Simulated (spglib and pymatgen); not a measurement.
**Ba$_{10}$Re$_{3}$O$_{22}$ in C2/m**

Space group C2/m (No. 12); a = 20.333 Å, b = 5.845 Å, c = 10.238 Å, α = γ = 90.00°, β = 93.33°

```tsv
atom	site	symmetry	x	y	z
Ba	4i	m	0.2923	0.0000	0.5861
Ba	4i	m	0.0929	0.5000	0.0853
Ba	4i	m	0.3214	0.5000	0.1039
Ba	4i	m	0.0666	0.0000	0.3402
Ba	4i	m	0.4313	0.0000	0.3283
Re	2a	2/m	0.0000	0.0000	0.0000
Re	4i	m	0.2569	0.0000	0.2385
O	8j	1	0.3081	0.2250	0.3406
O	4i	m	0.3255	0.0000	0.1185
O	4i	m	0.1967	0.0000	0.3761
O	8j	1	0.2113	0.2374	0.1511
O	4i	m	0.0864	0.0000	0.0814
O	8j	1	0.4738	0.2677	0.1182
O	4i	m	0.0733	0.5000	0.3579
O	4i	m	0.0498	0.0000	0.5878
```

Task: Decompose the zone-centre vibrations into irreducible representations and say which are IR or Raman active.

Result: Point group 2/m, 35 atoms in the primitive cell, 105 modes. Γ = 31Ag + 20Bg + 21Au + 33Bu. Acoustic: Au + 2Bu. IR active: 20Au + 31Bu. Raman active: 31Ag + 20Bg. Silent: none. (Labels as in phonopy's character tables, standard setting.)

Task: Can this crystal be polar, piezoelectric or chiral, and how many independent tensor components has it?

Result: Point group: 2/m
Centre of inversion: yes
Chiral (Sohncke) group: no
Spontaneous polarisation: forbidden
Dielectric tensor: 4 independent; non-zero ε11, ε22, ε33, ε13
Piezoelectric tensor: all zero
Elastic tensor: 13 independent; non-zero C11, C12, C13, C15, C22, C23, C25, C33, C35, C44, C46, C55, C66

(Cartesian frame: b along y, a along x; Voigt indices.)

The structure is the DFT-relaxed one (GGA, GGA+U or r2SCAN) of Materials Project entry mp-1203847. (spglib and pymatgen; tolerance 0.01 Å.)
